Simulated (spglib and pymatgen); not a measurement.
Space group P4/mmm (No. 123); a = b = 3.651 Å, c = 3.531 Å, α = β = γ = 90.00°

| atom | site | symmetry | x | y | z |
|---|---|---|---|---|---|
| Yb | 1d | 4/mmm | 0.5000 | 0.5000 | 0.5000 |
| Ga | 1a | 4/mmm | 0.0000 | 0.0000 | 0.0000 |

Task: Compute the powder pattern for Cu Kα radiation (λ = 1.54184 Å).

Result: Simulated powder pattern, Cu Kα, λ = 1.54184 Å (kinematic, ideal powder, no thermal factors, no anomalous dispersion; the 30 strongest lines at most, above 1 %, up to 2θ = 90°):

```tsv
2θ (°)	I/Imax (%)	hkl
24.38	20	(100)
25.22	9.4	(001)
34.75	52	(110)
35.36	100	(101)
43.42	9.7	(111)
49.96	19	(200)
51.78	8.5	(002)
56.35	4.6	(210)
56.77	4.5	(201)
58.02	4.3	(102)
62.69	38	(211)
63.87	18	(112)
73.35	6.0	(220)
74.81	11	(202)
78.97	1.8	(221)
80.05	3.6	(212)
83.79	8.5	(310)
84.14	8.4	(301)
86.96	7.8	(103)
89.26	2.9	(311)
```

Coordinates from mp-396 of the Materials Project (computed, not measured). (spglib and pymatgen; tolerance 0.01 Å.)
